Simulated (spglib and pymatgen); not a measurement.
# Cs$_{2}$LiScF$_{6}$ in Fm-3m

Space group Fm-3m (No. 225); a = b = c = 8.791 Å, α = β = γ = 90.00°

```
atom  site  symmetry       x       y       z
----  ----  --------  ------  ------  ------
Cs      8c      -43m  0.2500  0.2500  0.2500
Li      4b      m-3m  0.5000  0.5000  0.5000
Sc      4a      m-3m  0.0000  0.0000  0.0000
F      24e      4m.m  0.0000  0.0000  0.2347
```

List all atoms of the conventional cell.

40 atoms, in fractional coordinates:

```json
[
 {"atom": "Cs", "x": "0.2500", "y": "0.2500", "z": "0.2500"},
 {"atom": "Cs", "x": "0.2500", "y": "0.2500", "z": "0.7500"},
 {"atom": "Cs", "x": "0.2500", "y": "0.7500", "z": "0.2500"},
 {"atom": "Cs", "x": "0.2500", "y": "0.7500", "z": "0.7500"},
 {"atom": "Cs", "x": "0.7500", "y": "0.2500", "z": "0.2500"},
 {"atom": "Cs", "x": "0.7500", "y": "0.2500", "z": "0.7500"},
 {"atom": "Cs", "x": "0.7500", "y": "0.7500", "z": "0.2500"},
 {"atom": "Cs", "x": "0.7500", "y": "0.7500", "z": "0.7500"},
 {"atom": "Li", "x": "0.0000", "y": "0.0000", "z": "0.5000"},
 {"atom": "Li", "x": "0.0000", "y": "0.5000", "z": "0.0000"},
 {"atom": "Li", "x": "0.5000", "y": "0.0000", "z": "0.0000"},
 {"atom": "Li", "x": "0.5000", "y": "0.5000", "z": "0.5000"},
 {"atom": "Sc", "x": "0.0000", "y": "0.0000", "z": "0.0000"},
 {"atom": "Sc", "x": "0.0000", "y": "0.5000", "z": "0.5000"},
 {"atom": "Sc", "x": "0.5000", "y": "0.0000", "z": "0.5000"},
 {"atom": "Sc", "x": "0.5000", "y": "0.5000", "z": "0.0000"},
 {"atom": "F", "x": "0.0000", "y": "0.0000", "z": "0.2347"},
 {"atom": "F", "x": "0.0000", "y": "0.0000", "z": "0.7653"},
 {"atom": "F", "x": "0.0000", "y": "0.2347", "z": "0.0000"},
 {"atom": "F", "x": "0.0000", "y": "0.2653", "z": "0.5000"},
 {"atom": "F", "x": "0.0000", "y": "0.5000", "z": "0.2653"},
 {"atom": "F", "x": "0.0000", "y": "0.5000", "z": "0.7347"},
 {"atom": "F", "x": "0.0000", "y": "0.7347", "z": "0.5000"},
 {"atom": "F", "x": "0.0000", "y": "0.7653", "z": "0.0000"},
 {"atom": "F", "x": "0.2347", "y": "0.0000", "z": "0.0000"},
 {"atom": "F", "x": "0.2347", "y": "0.5000", "z": "0.5000"},
 {"atom": "F", "x": "0.2653", "y": "0.0000", "z": "0.5000"},
 {"atom": "F", "x": "0.2653", "y": "0.5000", "z": "0.0000"},
 {"atom": "F", "x": "0.5000", "y": "0.0000", "z": "0.2653"},
 {"atom": "F", "x": "0.5000", "y": "0.0000", "z": "0.7347"},
 {"atom": "F", "x": "0.5000", "y": "0.2347", "z": "0.5000"},
 {"atom": "F", "x": "0.5000", "y": "0.2653", "z": "0.0000"},
 {"atom": "F", "x": "0.5000", "y": "0.5000", "z": "0.2347"},
 {"atom": "F", "x": "0.5000", "y": "0.5000", "z": "0.7653"},
 {"atom": "F", "x": "0.5000", "y": "0.7347", "z": "0.0000"},
 {"atom": "F", "x": "0.5000", "y": "0.7653", "z": "0.5000"},
 {"atom": "F", "x": "0.7347", "y": "0.0000", "z": "0.5000"},
 {"atom": "F", "x": "0.7347", "y": "0.5000", "z": "0.0000"},
 {"atom": "F", "x": "0.7653", "y": "0.0000", "z": "0.0000"},
 {"atom": "F", "x": "0.7653", "y": "0.5000", "z": "0.5000"}
]
```

Structure: Materials Project mp-1113081, relaxed with DFT. Analysis: spglib and pymatgen, 0.01 Å.
